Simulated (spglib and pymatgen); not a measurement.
The cell below is in an arbitrary setting: basis, origin, orientation and order of atoms are not standard.

```
CELL_PARAMETERS angstrom
      3.44718    -2.67134    -3.37754
    -14.34178   -24.34762     0.11506
     15.16795    23.43053    -3.05083
ATOMIC_POSITIONS crystal
  Mo 0.69260 0.42353 0.65145
  S  0.69260 0.42353 0.47595
  S  0.02593 0.42353 0.59621
  S  0.69260 0.42353 0.82695
  S  0.69260 0.42353 0.36487
  S  0.02593 0.42353 0.70669
  S  0.69260 0.42353 0.93803
  W  0.02593 0.42353 0.88250
  W  0.02593 0.42353 0.42040
```

**Question.** Determine the space group and list the independent atoms.

**Answer.** Hexagonal, point group -6m2, Pearson symbol hP9; the primitive cell holds 9 atoms. Sites, in one of the equivalent choices of origin:

Space group P-6m2 (No. 187); a = 3.185 Å, b = 3.185 Å, c = 28.078 Å, α = 90.00°, β = 90.00°, γ = 120.00°

```
atom  site  symmetry       x       y       z
----  ----  --------  ------  ------  ------
Mo      1a      -6m2  0.0000  0.0000  0.0000
W       2i       3m.  0.6667  0.3333  0.2311
S       2i       3m.  0.6667  0.3333  0.0552
S       2g       3m.  0.0000  0.0000  0.2866
S       2g       3m.  0.0000  0.0000  0.1755
```

Coordinates from mp-1025689 of the Materials Project (computed, not measured). Analysis: spglib and pymatgen, 0.01 Å.
